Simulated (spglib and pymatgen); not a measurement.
Consider the following.

```yaml
crystal:
  lattice:
    - [-5.33229, 5.33229, 5.33229]
    - [5.33229, -5.33229, 5.33229]
    - [5.33229, 5.33229, -5.33229]
  atoms:
    - { symbol: Tb, position: [0.78176, 0.03176, 0.75000] }
    - { symbol: Tb, position: [0.21824, 0.96824, 0.25000] }
    - { symbol: Tb, position: [0.71824, 0.46824, 0.25000] }
    - { symbol: Tb, position: [0.28176, 0.53176, 0.75000] }
    - { symbol: Tb, position: [0.75000, 0.78176, 0.03176] }
    - { symbol: Tb, position: [0.25000, 0.21824, 0.96824] }
    - { symbol: Tb, position: [0.25000, 0.71824, 0.46824] }
    - { symbol: Tb, position: [0.75000, 0.28176, 0.53176] }
    - { symbol: Tb, position: [0.03176, 0.75000, 0.78176] }
    - { symbol: Tb, position: [0.96824, 0.25000, 0.21824] }
    - { symbol: Tb, position: [0.46824, 0.25000, 0.71824] }
    - { symbol: Tb, position: [0.53176, 0.75000, 0.28176] }
    - { symbol: Tb, position: [0.50000, 0.00000, 0.00000] }
    - { symbol: Tb, position: [0.50000, 0.50000, 0.50000] }
    - { symbol: Tb, position: [0.00000, 0.00000, 0.50000] }
    - { symbol: Tb, position: [0.00000, 0.50000, 0.00000] }
    - { symbol: O, position: [0.25972, 0.77193, 0.72963] }
    - { symbol: O, position: [0.74028, 0.22807, 0.27037] }
    - { symbol: O, position: [0.54230, 0.53009, 0.77037] }
    - { symbol: O, position: [0.45770, 0.46991, 0.22963] }
    - { symbol: O, position: [0.24028, 0.96991, 0.51221] }
    - { symbol: O, position: [0.75972, 0.03009, 0.48779] }
    - { symbol: O, position: [0.95770, 0.72807, 0.98779] }
    - { symbol: O, position: [0.04230, 0.27193, 0.01221] }
    - { symbol: O, position: [0.72963, 0.25972, 0.77193] }
    - { symbol: O, position: [0.27037, 0.74028, 0.22807] }
    - { symbol: O, position: [0.77037, 0.54230, 0.53009] }
    - { symbol: O, position: [0.22963, 0.45770, 0.46991] }
    - { symbol: O, position: [0.51221, 0.24028, 0.96991] }
    - { symbol: O, position: [0.48779, 0.75972, 0.03009] }
    - { symbol: O, position: [0.98779, 0.95770, 0.72807] }
    - { symbol: O, position: [0.01221, 0.04230, 0.27193] }
    - { symbol: O, position: [0.77193, 0.72963, 0.25972] }
    - { symbol: O, position: [0.22807, 0.27037, 0.74028] }
    - { symbol: O, position: [0.53009, 0.77037, 0.54230] }
    - { symbol: O, position: [0.46991, 0.22963, 0.45770] }
    - { symbol: O, position: [0.96991, 0.51221, 0.24028] }
    - { symbol: O, position: [0.03009, 0.48779, 0.75972] }
    - { symbol: O, position: [0.72807, 0.98779, 0.95770] }
    - { symbol: O, position: [0.27193, 0.01221, 0.04230] }
```

What is the symmetry of this crystal? Give space group, standard cell and sites.

Cubic, point group m-3, Pearson symbol cI80, bixbyite structure; the primitive cell holds 40 atoms. Sites, in one of the equivalent choices of origin:

Space group Ia-3 (No. 206); a = b = c = 10.665 Å, α = β = γ = 90.00°

```tsv
atom	site	symmetry	x	y	z
Tb	24d	2..	0.0000	0.2500	0.4682
Tb	8b	.-3.	0.2500	0.2500	0.2500
O	48e	1	0.1087	0.3490	0.1209
```

The structure is the DFT-relaxed one (GGA, GGA+U or r2SCAN) of Materials Project entry mp-1056. Analysis: spglib and pymatgen, 0.01 Å.
